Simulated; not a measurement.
# How many bands does the GW gap of Rb2HfI5Cl (vacancy-ordered double perovskite-derived) (I4mm) need?

Aim: see how the G0W0 gap of Rb2HfI5Cl (vacancy-ordered double perovskite-derived) (I4mm) on PBEsol moves with empty bands and screening cutoff, and what each rung costs.

Program: an electronic-structure code. Level of theory: G0W0 on PBEsol, plane waves, PAW; PAW set soft_1. Results are calculated unless marked as measured.

**1. The structure**

The structure is tetragonal, space group I4mm (No. 107). The conventional cell has a = 7.899 Å, b = 7.899 Å, c = 10.556 Å, α = 90.00°, β = 90.00°, γ = 90.00°. Rb has 10 I at 3.83 to 3.95 Å and 2 Cl at 3.95 Å nearest. Nearest to Hf lie 1 Cl at 2.39 Å and 5 I at 2.80 to 2.82 Å. I has 1 Hf at 2.82 Å and 4 Rb at 3.83 to 3.85 Å nearest. Nearest to I lie 1 Hf at 2.80 Å and 4 Rb at 3.95 Å. Nearest to Cl lie 1 Hf at 2.39 Å and 4 Rb at 3.95 Å. It derives from Rb2HfCl6. Farther neighbours and most contacts between anions are not listed.

The structure was relaxed with PBEsol-D3(BJ). The runs that relaxed it are not among those shown. Spin-orbit coupling is left out unless a step names it.

**2. 419 empty bands, screening to 68 eV**

G0W0 replaces the xc potential by the self-energy, built once from these orbitals. Only a window of levels is corrected, while the sums run over the empty bands that the input names. This step takes PAW set soft_1 files.

input.yaml

```yaml
crystal:
  lattice:
    - [-3.949688742, 3.949688742, 5.2778662716]
    - [3.949688742, -3.949688742, 5.2778662716]
    - [3.949688742, 3.949688742, -5.2778662716]
  atoms:
    - { symbol: Rb, position: [0.2479507791, 0.7479507791, 0.5] }
    - { symbol: Rb, position: [0.7479507791, 0.2479507791, 0.5] }
    - { symbol: Hf, position: [-0.0103122176, -0.0103122176, 0.0] }
    - { symbol: I, position: [0.2511345674, 0.2511345674, 0.5041286758] }
    - { symbol: I, position: [0.2551706778, 0.2551706778, 0.0] }
    - { symbol: Cl, position: [0.7629590636, 0.7629590636, 0.0] }
    - { symbol: I, position: [0.7470058916, 0.7470058916, 0.4958713242] }
    - { symbol: I, position: [0.7470058916, 0.2511345674, 0.0] }
    - { symbol: I, position: [0.2511345674, 0.7470058916, 0.0] }
kpoints:
  mp_grid: { grid: [4, 4, 4] }
hamiltonian:
  xc: pbesol
  pseudopotentials: { kind: paw, paw: { folder: soft_1 }, xc_functional: pbe }
scf:
  occupations: { method: fixed }
gw:
  n_empty_bands: 419
  ecut_chi: 68
  qp_bands: [v3, c3]
  qp_kpoints: band_edges
  screening: { model: contour_deformation }
```

Launch:

```console
> dft run input.yaml --threads 3 --pin off --max-ram 92160MiB --backend cuda --events-out ev --progress --plain --runs-dir out --devices 1 --max-vram 13GiB
```

Numbers of over 12 decimals in the logs are rounded to 6 here.

The program printed:

```text
GPUs: using 1 of 1 available (devices: 1).
Engine: dft, x86_64-unknown-linux-gnu
Pseudopotentials: kind: paw
Pseudopotential: Rb, paw, valence charge 9, recommended cutoff 420 eV (normal), soft_1/Rb.paw
Pseudopotential: Hf, paw, valence charge 26, recommended cutoff 420 eV (normal), soft_1/Hf.paw
Pseudopotential: I, paw, valence charge 17, recommended cutoff 420 eV (normal), soft_1/I.paw
Pseudopotential: Cl, paw, valence charge 7, recommended cutoff 420 eV (normal), soft_1/Cl.paw
Functional definition: PBEsol
  exchange = pbesol_x
  correlation = pbesol_c
device memory: the entry about to start is reckoned to put 4.9 GiB on a device that reports 44.5 GiB free (of which the cap on the GPU budget leaves the run 13.0 GiB)
GPU FFT provider: cuFFT
GPU libraries: cuBLAS 13.8.2, cuFFT 12.4.0, cuSOLVER 12.3.4
Crystal: 9 atoms, lattice volume = 329.340 Å³
Basis set: ecut = 420 eV, 6461 PW (Γ)
Bands: 82, of which v1, the nominal top of the filled ones, is band 68 counted from 1 (67 counted from 0)
Symmetry: 8 space group operations
Space group: I4mm (ITA 107), of the structure as read, at distance tolerance 6.9e-5 Å
k-points: 13 of 64 (time reversal used)
Non-local potential: Rb, projectors of the file, l = 0: 3, l = 1: 2, l = 2: 2
Non-local potential: Hf, projectors of the file, l = 0: 3, l = 1: 2, l = 2: 2, l = 3: 3
Non-local potential: I, projectors of the file, l = 0: 2, l = 1: 2, l = 2: 2, l = 3: 1
Non-local potential: Cl, projectors of the file, l = 0: 2, l = 1: 2, l = 2: 1
PAW form: soft (Blöchl's): semilocal exchange-correlation on the pseudo side does not see the compensation charge
PAW frozen core: Rb, regenerated for the run's functional, and the local potential with it (the file was generated under x = pbe(κ = 0.804, μ = 0.219515), c = pbe(β = 0.066725))
PAW frozen core: Hf, regenerated for the run's functional, and the local potential with it (the file was generated under x = pbe(κ = 0.804, μ = 0.219515), c = pbe(β = 0.066725))
PAW frozen core: I, regenerated for the run's functional, and the local potential with it (the file was generated under x = pbe(κ = 0.804, μ = 0.219515), c = pbe(β = 0.066725))
PAW frozen core: Cl, regenerated for the run's functional, and the local potential with it (the file was generated under x = pbe(κ = 0.804, μ = 0.219515), c = pbe(β = 0.066725))
PAW one-centre angular grid: Rb, 110 points (default); XC on 64 Gauss nodes
PAW one-centre angular grid: Hf, 590 points (default); XC on 64 Gauss nodes
PAW one-centre angular grid: I, 590 points (default); XC on 64 Gauss nodes
PAW one-centre angular grid: Cl, 110 points (default); XC on 64 Gauss nodes
Initial density: superposition of atomic densities (chi_scale 0.1, normalization cell, long waves kept (reshape's long-wave potential 0.01 eV rms))
Initial wavefunctions: pseudopotential atomic-orbital guess
GPU buffer pool allocated for 157464 grid points (all kernels)
GPU transforms: local potential and band sums: pruned to the plane-wave sphere, on 54×54×54
Functional: x = pbesol(κ = 0.804, μ = 0.123457), c = pbesol(β = 0.046)
SCF iter   1: F=—  HF=-60289.617735 eV  |F-HF|=—  |Δ(HF+E_count)|=         —  Δρ=1.34e-1  dr2=2.19e2  ethr=3.10e-3  ⟨swp⟩=4.2  Hψ=3444  notcnv=0  defer=144
preconditioner: auto → Resta (q_TF=auto, 2.354 Å⁻¹)  ε∞=3.5  [insulator: Δε(μ)=0.002 eV  Ē_g=10.049 eV  n_scr=62 (ndim 8)  ℏωp=15.8 eV  f_vac=0.028  ε∞_Penn≈3.5]
SCF iter   2: F=—  HF=-60280.763601 eV  |F-HF|=—  |Δ(HF+E_count)|=    8.85e0  Δρ=5.30e-2  dr2=3.65e1  ethr=3.10e-3  ⟨swp⟩=5.5  Hψ=3102  notcnv=0  defer=140
SCF iter   3: F=—  HF=-60270.011316 eV  |F-HF|=—  |Δ(HF+E_count)|=    1.08e1  Δρ=2.94e-2  dr2=9.46e0  ethr=3.10e-3  ⟨swp⟩=4.8  Hψ=2623  notcnv=0  defer=139
SCF iter   4: F=—  HF=-60268.424425 eV  |F-HF|=—  |Δ(HF+E_count)|=    1.59e0  Δρ=2.02e-2  dr2=4.16e0  ethr=3.10e-3  ⟨swp⟩=3.0  Hψ=1326  notcnv=0  defer=136
SCF iter   5: F=—  HF=-60268.221304 eV  |F-HF|=—  |Δ(HF+E_count)|=   2.03e-1  Δρ=2.05e-2  dr2=5.79e0  ethr=3.06e-3  ⟨swp⟩=4.0  Hψ=2280  notcnv=0  defer=142
SCF iter   6: F=—  HF=-60267.446788 eV  |F-HF|=—  |Δ(HF+E_count)|=   7.75e-1  Δρ=8.81e-3  dr2=1.05e0  ethr=3.06e-3  ⟨swp⟩=2.7  Hψ=1285  notcnv=0  defer=145
SCF iter   7: F=—  HF=-60267.279341 eV  |F-HF|=—  |Δ(HF+E_count)|=   1.67e-1  Δρ=2.93e-3  dr2=9.44e-2  ethr=7.68e-4  ⟨swp⟩=3.0  Hψ=1257  notcnv=0  defer=152
SCF iter   8: F=—  HF=-60267.264500 eV  |F-HF|=—  |Δ(HF+E_count)|=   1.48e-2  Δρ=1.27e-3  dr2=2.05e-2  ethr=6.94e-5  ⟨swp⟩=2.8  Hψ=1144  notcnv=0  defer=153
SCF iter   9: F=—  HF=-60267.260893 eV  |F-HF|=—  |Δ(HF+E_count)|=   3.61e-3  Δρ=3.92e-4  dr2=1.87e-3  ethr=1.51e-5  ⟨swp⟩=3.0  Hψ=1247  notcnv=0  defer=153
SCF iter  10: F=—  HF=-60267.260528 eV  |F-HF|=—  |Δ(HF+E_count)|=   3.65e-4  Δρ=6.47e-5  dr2=1.56e-5  ethr=1.37e-6  ⟨swp⟩=2.1  Hψ=1562  notcnv=0  defer=153
SCF iter  11: F=—  HF=-60267.260524 eV  |F-HF|=—  |Δ(HF+E_count)|=   4.17e-6  Δρ=1.75e-5  dr2=3.17e-6  ethr=1.14e-8  ⟨swp⟩=2.0  Hψ=1962  notcnv=0  defer=151
SCF iter  12: F=—  HF=-60267.260523 eV  |F-HF|=—  |Δ(HF+E_count)|=   9.94e-7  Δρ=4.13e-6  dr2=1.03e-7  ethr=2.33e-9  ⟨swp⟩=3.1  Hψ=2165  notcnv=0  defer=151
SCF iter  13: F=-60267.260523 eV  HF=-60267.260523 eV  |F-HF|=1.82e-10  |Δ(HF+E_count)|=   1.30e-8  Δρ=1.89e-6  dr2=1.80e-8  ethr=7.35e-11  ⟨swp⟩=16.9  Hψ=6301  notcnv=0
SCF 1 converged in 13 iterations: F = -60267.260523 eV  dr2 = 1.80e-8
  greatest PAW one-centre occupation: 0.999 electrons in one spin orbital (limit 2), on the I atom at site 4 (counted from 0), in its partial waves of l = 2
device memory: the entry about to start is reckoned to put 5.9 GiB (of the 6.0 GiB reckoned in all, the device holds 0.2 GiB already) on a device that reports 43.4 GiB free (of which the cap on the GPU budget leaves the run 12.9 GiB)
NSCF: frozen V_eff on 13 k-points
the band table was solved once the SCF had ended and its energy, with any forces and stress, was formed, with the checks that follow a solve (4797 applications of the Hamiltonian). They found nothing against the state; the energy, forces and stress were not computed again (output.eigenvalues in the input reference)
device memory: the entry about to start is reckoned to put 7.9 GiB on a device that reports 42.5 GiB free (of which the cap on the GPU budget leaves the run 13.0 GiB)
NSCF: frozen V_eff on 13 k-points
G₀W₀ screening: q 1/13
[... further progress lines ...]
device memory: the entry about to start is reckoned to put 1.4 GiB on a device that reports 49.7 GiB free (of which the cap on the GPU budget leaves the run 13.0 GiB)
NSCF: frozen V_eff on 1 k-points
device memory: the entry about to start is reckoned to put 1.4 GiB on a device that reports 49.6 GiB free (of which the cap on the GPU budget leaves the run 13.0 GiB)
NSCF: frozen V_eff on 1 k-points
SCF converged after 13 iterations
Free energy (F): -60267.260523 eV
Harris-Foulkes:  -60267.260523 eV  (|F-HF|=1.82e-10)
Internal energy: -60267.260523 eV  (E = F + TS)
E sigma→0 (E₀):  -60267.260523 eV
Fermi energy:    5.900550 eV
--- Per-component energies (eV) ---
  E_band       = -2337.573537
  E_kinetic    = 1720.075046
  E_local      = -22982.334359  (includes V_loc(G=0)·N_el)
  E_nonlocal   = 1068.949706
  E_hartree    = 10418.441806
  E_xc         = -1152.979087
  E_vxc        = -1183.008190  (∫ρ·V_xc dr)
  E_paw        = -36887.318137  (= ΣΔE_a)
  E_vpaw       = -1798.128566  (= ΣTr[D̂ρ^β])
  E_aug_tail   = -0.012217  (compensation charges beyond the density's cutoff)
  E_ewald      = -12455.720789
  E_core_change = 3.637510  (= ΣΔE_core)
  E_smearing   = -0.000000  (= −TS)
  E_closure    = -0.000000  (closes the sum)
  Σ components = -60267.260523   (vs F -60267.260523, Δ=0.00e0)
--- Band table (eV; the first three rows and the last of 13) ---
  k-point 0: bands = [... 64 lower, 5.3714, 5.7026, 5.9006, 5.9006, 7.5717, 7.8211, 7.8211, 9.1854, ... 10 higher]
  k-point 1: bands = [... 64 lower, 5.1371, 5.1533, 5.2421, 5.8589, 7.8260, 8.0304, 8.2416, 9.8405, ... 10 higher]
  k-point 2: bands = [... 64 lower, 4.3838, 4.5466, 5.0836, 5.8291, 7.8370, 8.4146, 8.5982, 9.4087, ... 10 higher]
  k-point 12: bands = [... 64 lower, 4.3238, 5.1322, 5.1322, 5.6431, 7.5868, 8.5999, 8.5999, 9.4258, ... 10 higher]
--- G₀W₀: contour deformation, 6 samples at zero and on the imaginary axis and 2 off it, 64 q-points, 419 empty bands' worth ---
  eigenvalues of the whole cell's RPA ε∞ on this k-mesh (on a slab, of 1 + 4πα/V) = 4.2889, 4.6626, 4.6626; static W/v taken at q = 0 is 0.220535
  gw.qp_kpoints: band_edges: 13 of 13 stored k-points solved, in 1 pass; an edge of the gap read off the rows below is read off those points alone
    ik  band        ε_KS         Σx   Σc(E_QP)       V_xc       Z   E_QP_lin       E_QP  E_QP is
     0    66      5.7026   -17.7520     1.8995   -15.2004  0.7722     5.0408     5.0506  root
     0    67      5.9006   -17.8261     1.8468   -15.3682  0.7731     5.2810     5.2894  root
     0    68      5.9006   -17.8261     1.8468   -15.3682  0.7731     5.2810     5.2894  root
     0    69      7.5717    -9.5953    -4.1396   -14.5706  0.7652     8.4245     8.4074  root
     0    70      7.8211    -9.9195    -4.1843   -14.9983  0.7636     8.7362     8.7155  root
     0    71      7.8211    -9.9195    -4.1843   -14.9983  0.7636     8.7362     8.7155  root
     1    66      5.1533   -17.4444     1.9919   -14.7817  0.7643     4.4700     4.4826  root
     1    67      5.2421   -17.6068     2.0050   -14.9424  0.7654     4.5710     4.5827  root
     1    68      5.8589   -17.7361     1.8683   -15.2488  0.7718     5.2311     5.2399  root
     1    69      7.8260    -9.9242    -4.2320   -15.0567  0.7628     8.7477     8.7264  root
     1    70      8.0304   -10.4514    -4.2952   -15.6119  0.7536     8.9176     8.8957  root
     1    71      8.2416   -10.7179    -4.3264   -15.9682  0.7525     9.1915     9.1654  root
     2    66      4.5466   -18.5105     2.3656   -15.4031  0.7598     3.7894     3.8048  root
     2    67      5.0836   -17.8132     2.0259   -15.1131  0.7665     4.3975     4.4094  root
     2    68      5.8291   -17.6788     1.8823   -15.1721  0.7712     5.1956     5.2047  root
     2    69      7.8370    -9.9591    -4.2783   -15.1451  0.7618     8.7666     8.7447  root
     2    70      8.4146   -10.9619    -4.5875   -16.4562  0.7402     9.3517     9.3214  root
     2    71      8.5982   -11.2158    -4.5668   -16.7422  0.7405     9.5925     9.5579  root
     3    66      5.4267   -17.4753     1.9351   -14.8706  0.7688     4.7460     4.7571  root
     3    67      5.6444   -17.7097     1.8818   -15.2047  0.7705     5.0119     5.0213  root
     3    68      5.6821   -17.6617     1.8761   -15.1580  0.7707     5.0451     5.0546  root
     3    69      7.7660    -9.8995    -4.2203   -14.9714  0.7610     8.6369     8.6176  root
     3    70      7.9881   -10.1771    -4.2498   -15.3318  0.7597     8.9153     8.8930  root
     3    71      8.0388   -10.2771    -4.2682   -15.4555  0.7583     8.9720     8.9489  root
[...]
11    70      8.2352   -10.6791    -4.3726   -15.9805  0.7520     9.1905     9.1641  root
    11    71      8.5981   -11.2146    -4.5732   -16.7485  0.7403     9.5937     9.5589  root
    12    66      5.1322   -17.5170     1.9046   -14.9391  0.7709     4.4478     4.4590  root
    12    67      5.1322   -17.5170     1.9046   -14.9391  0.7709     4.4478     4.4590  root
    12    68      5.6431   -17.6189     1.9060   -15.0548  0.7715     4.9750     4.9851  root
    12    69      7.5868    -9.6339    -4.2646   -14.7518  0.7628     8.4586     8.4401  root
    12    70      8.5999   -11.2263    -4.5790   -16.7670  0.7401     9.5966     9.5616  root
    12    71      8.5999   -11.2263    -4.5790   -16.7670  0.7401     9.5966     9.5616  root
```

Elapsed: 69 s, on 1 × NVIDIA H100 80GB HBM3 (shared by 6 runs) with 3 threads of AMD EPYC 7R13 (Zen 3), shared host; peak memory 2.4 GiB.

Numbers from this step:

```
bands summed                                 : 487
RPA ε∞ on this mesh (eigenvalues)            : 4.289, 4.663, 4.663
plane waves in the screening matrix          : 403
q-points in the mesh                         : 64
G0W0 gap on the mesh                         : 3.118 eV
k of the valence top                         : 0, 0, 0
k of the conduction bottom                   : 0, 0, 0
starting gap on the mesh                     : 1.671 eV
Z at the valence top                         : 0.7731
Z at the conduction bottom                   : 0.7652
least direct G0W0 gap on the computed points : 3.118 eV
```

The gap on the mesh goes from 1.67 eV to 3.12 eV, a correction of +1.45 eV. Between the two edge states, bare exchange in place of the xc potential would open the gap by 7.43 eV, and correlation takes back 5.99 eV.

**3. 1657 empty bands, screening to 170 eV**

Bands and screening cutoff are moved together, since each hides the error of the other.

Changes to input.yaml since step 2:

```diff
@@ -23,4 +23,4 @@
 gw:
-  n_empty_bands: 419
-  ecut_chi: 68
+  n_empty_bands: 1657
+  ecut_chi: 170.0
   qp_bands: [v3, c3]
```

The program printed:

```text
GPUs: using 1 of 1 available (devices: 1).
[...]
GPU FFT provider: cuFFT
GPU libraries: cuBLAS 13.8.2, cuFFT 12.4.0, cuSOLVER 12.3.4
Crystal: 9 atoms, lattice volume = 329.340 Å³
Basis set: ecut = 420 eV, 6461 PW (Γ)
Bands: 82, of which v1, the nominal top of the filled ones, is band 68 counted from 1 (67 counted from 0)
[... 1 set-up line left out ...]
[...]
k-points: 13 of 64 (time reversal used)
[...]
GPU buffer pool allocated for 157464 grid points (all kernels)
[...]
SCF iter   1: F=—  HF=-60289.617735 eV  |F-HF|=—  |Δ(HF+E_count)|=         —  Δρ=1.34e-1  dr2=2.19e2  ethr=3.10e-3  ⟨swp⟩=4.2  Hψ=3444  notcnv=0  defer=144
[...]
SCF iter  13: F=-60267.260523 eV  HF=-60267.260523 eV  |F-HF|=1.82e-10  |Δ(HF+E_count)|=   1.30e-8  Δρ=1.89e-6  dr2=1.80e-8  ethr=7.35e-11  ⟨swp⟩=16.9  Hψ=6301  notcnv=0
SCF 1 converged in 13 iterations: F = -60267.260523 eV  dr2 = 1.80e-8
[...]
NSCF: frozen V_eff on 13 k-points
[...]
G₀W₀ screening: q 1/13
[... further progress lines ...]
[...]
SCF converged after 13 iterations
Free energy (F): -60267.260523 eV
[...]
Internal energy: -60267.260523 eV  (E = F + TS)
E sigma→0 (E₀):  -60267.260523 eV
Fermi energy:    5.900550 eV
[...]
--- Band table (eV; the first three rows and the last of 13) ---
  k-point 0: bands = [... 64 lower, 5.3714, 5.7026, 5.9006, 5.9006, 7.5717, 7.8211, 7.8211, 9.1854, ... 10 higher]
  k-point 1: bands = [... 64 lower, 5.1371, 5.1533, 5.2421, 5.8589, 7.8260, 8.0304, 8.2416, 9.8405, ... 10 higher]
  k-point 2: bands = [... 64 lower, 4.3838, 4.5466, 5.0836, 5.8291, 7.8370, 8.4146, 8.5982, 9.4087, ... 10 higher]
  k-point 12: bands = [... 64 lower, 4.3238, 5.1322, 5.1322, 5.6431, 7.5868, 8.5999, 8.5999, 9.4258, ... 10 higher]
[...]
bands read: the sum over 1725 bands ends inside a degenerate multiplet in 2 slots, whose members it reads at an even weight; the widest, k=8: bands 1725 to 1726 (counted from 1) at 1/2 each
[...]
0    66      5.7026   -17.7520     1.4828   -15.2004  0.7689     4.6045     4.6338  root
     0    67      5.9006   -17.8261     1.4232   -15.3682  0.7697     4.8388     4.8659  root
     0    68      5.9006   -17.8261     1.4232   -15.3682  0.7697     4.8388     4.8659  root
     0    69      7.5717    -9.5953    -4.4213   -14.5706  0.7612     8.1327     8.1258  root
     0    70      7.8211    -9.9195    -4.4802   -14.9983  0.7593     8.4279     8.4195  root
     0    71      7.8211    -9.9195    -4.4802   -14.9983  0.7593     8.4279     8.4195  root
     1    66      5.1533   -17.4444     1.6157   -14.7817  0.7612     4.0715     4.1064  root
     1    67      5.2421   -17.6068     1.6174   -14.9424  0.7622     4.1616     4.1951  root
[...]
12    68      5.6431   -17.6189     1.4970   -15.0548  0.7683     4.5462     4.5760  root
    12    69      7.5868    -9.6339    -4.5461   -14.7518  0.7587     8.1662     8.1586  root
    12    70      8.5999   -11.2263    -4.9277   -16.7670  0.7347     9.2254     9.2129  root
    12    71      8.5999   -11.2263    -4.9277   -16.7670  0.7347     9.2254     9.2129  root
```

Elapsed: 5.9 min, on 1 × NVIDIA H100 80GB HBM3 (shared by 6 runs) with 3 threads; peak memory 10 GiB.

Numbers from this step:

```
bands summed                                 : 1725
RPA ε∞ on this mesh (eigenvalues)            : 4.283, 4.655, 4.655
plane waves in the screening matrix          : 1695
q-points in the mesh                         : 64
G0W0 gap on the mesh                         : 3.260 eV
k of the valence top                         : 0, 0, 0
k of the conduction bottom                   : 0, 0, 0
starting gap on the mesh                     : 1.671 eV
Z at the valence top                         : 0.7697
Z at the conduction bottom                   : 0.7612
least direct G0W0 gap on the computed points : 3.260 eV
```

Against the run with 4×4×4 mesh, 419 empty bands, screening to 68 eV, PAW set soft_1 files, the gap moves by +0.14 eV.

**4. Side by side**

Times are wall times on 1 × NVIDIA H100 80GB HBM3 (shared by 6 runs) with 3 threads of AMD EPYC 7R13 (Zen 3), shared host, good to a factor of about two.

```
 mesh           files            frequency  bands summed  cutoff (eV)  start (eV)  G0W0 (eV)     time  host memory (GiB)
4×4×4  PAW set soft_1  contour deformation           487           68       1.671      3.118     69 s                2.4
4×4×4  PAW set soft_1  contour deformation          1725          170       1.671      3.260  5.9 min                 10
```

How the two edges are built up, in eV (the quasiparticle level is the starting level plus Σx plus Σc less Vxc):

```
       run               edge  start      Σx     Σc     Vxc     Z    QP
 487 bands        valence top   5.90  -17.83   1.85  -15.37  0.77  5.29
 487 bands  conduction bottom   7.57   -9.60  -4.14  -14.57  0.77  8.41
1725 bands        valence top   5.90  -17.83   1.42  -15.37  0.77  4.87
1725 bands  conduction bottom   7.57   -9.60  -4.42  -14.57  0.76  8.13
```

**5. Outcome**

- 487 bands, 68 eV: 3.118 eV
- 1725 bands, 170 eV: 3.260 eV
- estimated limit in bands and cutoff: 3.32 eV
- mesh and start: 4×4×4, PBEsol

In words: A line in one over the bands through the two rungs gives 3.32 eV, +0.06 eV from the top rung; with two points alone it is an unchecked estimate. The rungs stand 0.20 eV (487 bands) and 0.06 eV (1725 bands) from it. From 487 to 1725 bands the gap moves by +0.14 eV while the time grows 5.1-fold. Σc changes by −0.42 eV at the valence top and −0.28 eV at the conduction bottom, so the levels themselves move more than the gap between them. The many-body steps are scalar-relativistic: spin-orbit coupling is not in them.

[Paths, hosts, dates, memory and timing lines, banners, echoed tables and standing remarks are left out of the program output.]

[Logs are printed without paths, hosts, clocks, repeated set-up lines and the standing remarks that a program may print on its own settings, such as how far it seeks lower states.]

[Runs of the session that timed out or met a known fault of the program may be left out.]

[Cells called generated may have been cut or substituted from an entry of the Crystallography Open Database or the Materials Project.]

[Hosts, paths, dates, database ids (printed as entryN), source tags and the programs' standing remarks are cut or masked in the printed files.]
